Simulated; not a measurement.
Li2O (antifluorite type), a model cell with F and charge-balancing vacancies on random sites, cell Li60O28F4, begun in the crystal structure [in the run: part of the species diffused; mean temperature 1244 K (target 1300 K)]; MD at a mean temperature of 1244 K and a mean pressure of 0.0 GPa, 3.1 ps sampled (in preparation the cell's shape was held), k-points: Γ only, no spin polarisation or spin-orbit coupling.

Prepared at the same level. On the run's last frame a denser k-mesh moved the forces by 0.003 eV/Å rms, the static pressure by -0.01 GPa and the free energy by -1 meV/atom, which is about how far such values are converged. Warnings of the run: stress scf threshold loose, symmetry auto disabled.

Task: Estimate the density; Kohn-Sham gap at the supercell's Γ point, along the run; coordination of Li (bonds up to F-Li 3.02, Li-O 2.98 Å); Li-O-Li angle; F-Li-O angle that r2SCAN returns for this input.

Result: 
density: 1.78 g/cm³
Kohn-Sham gap at the supercell's Γ point, along the run: mean 3.63 eV, spread 0.24, from 2.62 to 4.30 eV
coordination of Li (bonds up to F-Li 3.02, Li-O 2.98 Å): 3.97 (4-fold 93 %, 3-fold 5 %)
Li-O-Li angle: mean 101°, spread 32°, most frequent near 70°
F-Li-O angle: mean 104°, spread 14°, most frequent near 100°
